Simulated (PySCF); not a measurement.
Gas-phase reaction: Ge2H6 + 2 GeCl4 = 2 GeCl3 + 2 GeH3Cl

Energies from PySCF, thermal terms from the rigid-rotor harmonic-oscillator model, ideal gas at 1 bar. † marks an energy on the PBE0/def2-TZVP geometry and frequencies; other levels use their own. MP2 and CCSD(T) freeze the core. 6-31G* has spherical d functions here. Open shells (unrestricted): GeCl3 (multiplicity 2); the rest are closed-shell singlets. B3LYP is the form with VWN-RPA correlation. Ge: all electrons, no relativistic terms. GeCl3: computed as isolated molecules; such fragments, hydroxides, amides, oligomers or adducts are transient or little studied in the gas. MP2 isn't extrapolated to the basis-set limit; its ΔH°(298 K) is 274.6 kJ in def2-SVP and 276.6 kJ in def2-TZVPP. CCSD(T) isn't extrapolated to the basis-set limit. The harmonic model lacks anharmonicity and excited electronic states, which grow with temperature; levels with a mode under 35 cm⁻¹ are left out. Internal rotation in Ge2H6 is treated as a harmonic vibration of one conformer, which makes the entropy rough.

ΔH° and ΔS° at 298 K: B3LYP/def2-TZVP† 187 kJ, 202 J/K; BLYP/def2-TZVP† 159 kJ, 202 J/K; CCSD(T)/def2-SVP† 260 kJ, 202 J/K; HF/6-31G* 153 kJ, 205 J/K; MP2/def2-SVP† 275 kJ, 202 J/K; PBE/def2-TZVP† 201 kJ, 202 J/K.

### Question
With the heat capacities included, give log10 K (1 bar) at 1000, 1200, 1600, 1800, 2000 K from B3LYP/def2-TZVP†, BLYP/def2-TZVP†, CCSD(T)/def2-SVP†, HF/6-31G*, MP2/def2-SVP†, PBE/def2-TZVP†.

### Answer
| T (K) | B3LYP/def2-TZVP† | BLYP/def2-TZVP† | CCSD(T)/def2-SVP† | HF/6-31G* | MP2/def2-SVP† | PBE/def2-TZVP† |
|---|---|---|---|---|---|---|
| 1000 | 0.3 | 1.8 | -3.5 | 2.2 | -4.3 | -0.4 |
| 1200 | 1.8 | 3.0 | -1.4 | 3.4 | -2.0 | 1.2 |
| 1600 | 3.7 | 4.6 | 1.3 | 4.9 | 0.8 | 3.2 |
| 1800 | 4.3 | 5.1 | 2.1 | 5.4 | 1.7 | 3.9 |
| 2000 | 4.7 | 5.4 | 2.8 | 5.7 | 2.4 | 4.4 |
